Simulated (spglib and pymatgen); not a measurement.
La₃Ir in Pnma

Space group Pnma (No. 62); a = 7.3900 Å, b = 10.2425 Å, c = 6.7258 Å, α = 90.00°, β = 90.00°, γ = 90.00°

```json
[
 {"atom": "La", "site": "8d", "symmetry": "1", "x": "0.1596", "y": "0.0688", "z": "0.1755"},
 {"atom": "La", "site": "4c", "symmetry": ".m.", "x": "0.0488", "y": "0.2500", "z": "0.6475"},
 {"atom": "Ir", "site": "4c", "symmetry": ".m.", "x": "0.3751", "y": "0.2500", "z": "0.4346"}
]
```

Problem. Expand the sites to the full conventional cell.

Solution. 16 atoms, in fractional coordinates:

| atom | x | y | z |
|---|---|---|---|
| La | 0.1596 | 0.0688 | 0.1755 |
| La | 0.1596 | 0.4312 | 0.1755 |
| La | 0.3404 | 0.5688 | 0.6755 |
| La | 0.3404 | 0.9312 | 0.6755 |
| La | 0.6596 | 0.0688 | 0.3245 |
| La | 0.6596 | 0.4312 | 0.3245 |
| La | 0.8404 | 0.5688 | 0.8245 |
| La | 0.8404 | 0.9312 | 0.8245 |
| La | 0.0488 | 0.2500 | 0.6475 |
| La | 0.4512 | 0.7500 | 0.1475 |
| La | 0.5488 | 0.2500 | 0.8525 |
| La | 0.9512 | 0.7500 | 0.3525 |
| Ir | 0.1250 | 0.7500 | 0.9346 |
| Ir | 0.3750 | 0.2500 | 0.4346 |
| Ir | 0.6250 | 0.7500 | 0.5654 |
| Ir | 0.8750 | 0.2500 | 0.0654 |

Coordinates from mp-1188506 of the Materials Project (computed, not measured). By spglib and pymatgen, symprec 0.01 Å.
